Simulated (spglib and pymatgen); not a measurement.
An unreduced description of a crystal follows.

```
MgFeSiO4
1.0
   -3.45969     2.96137    -6.34356
   -2.81165    12.60338    -2.19580
    1.24865     2.30674    -5.55740
Fe Mg O Si
4 4 16 4
Direct
  0.98068   0.24529   0.87681
  0.42408   0.30189   0.87681
  0.44808   0.80189   0.35281
  0.00468   0.74529   0.35281
  0.71438   0.02359   0.61481
  0.71438   0.02359   0.11481
  0.71438   0.52359   0.11481
  0.71438   0.52359   0.61481
  0.83488   0.18559   0.79751
  0.83488   0.18559   0.36711
  0.03598   0.97449   0.59231
  0.15888   0.36159   0.36711
  0.26988   0.68559   0.86251
  0.26988   0.68559   0.43211
  0.39278   0.07269   0.63731
  0.93778   0.57269   0.59231
  0.39278   0.11069   0.09931
  0.59388   0.86159   0.86251
  0.86178   0.61069   0.13031
  0.49098   0.47449   0.63731
  0.59388   0.86159   0.43211
  0.56698   0.43649   0.09931
  0.15888   0.36159   0.79751
  0.03598   0.93649   0.13031
  0.19398   0.61709   0.79171
  0.38098   0.93009   0.79171
  0.23478   0.43009   0.43791
  0.04778   0.11709   0.43791
```

**Question.** Find the space group, the conventional cell and the occupied Wyckoff positions.

**Answer.** Orthorhombic, point group mmm, Pearson symbol oP28; the primitive cell holds 28 atoms. Sites, in one of the equivalent choices of origin:

Space group Pnma (No. 62); a = 10.516 Å, b = 6.145 Å, c = 4.818 Å, α = β = γ = 90.00°

| atom | site | symmetry | x | y | z |
|---|---|---|---|---|---|
| Mg | 4a | -1 | 0.0000 | 0.0000 | 0.0000 |
| Fe | 4c | .m. | 0.2217 | 0.7500 | 0.4880 |
| Si | 4c | .m. | 0.0935 | 0.2500 | 0.4269 |
| O | 4c | .m. | 0.0871 | 0.2500 | 0.7655 |
| O | 4c | .m. | 0.4509 | 0.2500 | 0.2275 |
| O | 8d | 1 | 0.1620 | 0.0348 | 0.2825 |

Structure: Materials Project mp-1192819, relaxed with DFT. By spglib and pymatgen, symprec 0.01 Å.
